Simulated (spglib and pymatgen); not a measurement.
Data:

```xyz
5
Lattice="4.7829 0.0000 0.0000 0.0000 4.7829 0.0000 0.0000 0.0000 4.7829" Properties=species:S:1:pos:R:3 pbc="T T T"
Tb     2.3914     2.3914     0.0000
Tb     0.0000     2.3914     2.3914
Tb     2.3914     0.0000     2.3914
Al     0.0000     0.0000     0.0000
N      2.3914     2.3914     2.3914
```

**Question.** Find the space group, the conventional cell and the occupied Wyckoff positions.

**Answer.** Cubic, point group m-3m, Pearson symbol cP5, anti-perovskite structure; the primitive cell holds 5 atoms. Sites, in one of the equivalent choices of origin:

Space group Pm-3m (No. 221); a = 4.7829 Å, b = 4.7829 Å, c = 4.7829 Å, α = 90.00°, β = 90.00°, γ = 90.00°

```
atom  site  symmetry       x       y       z
----  ----  --------  ------  ------  ------
Tb      3c    4/mm.m  0.0000  0.5000  0.5000
Al      1a      m-3m  0.0000  0.0000  0.0000
N       1b      m-3m  0.5000  0.5000  0.5000
```

Coordinates from mp-1018638 of the Materials Project (computed, not measured). Analysis: spglib and pymatgen, 0.01 Å.
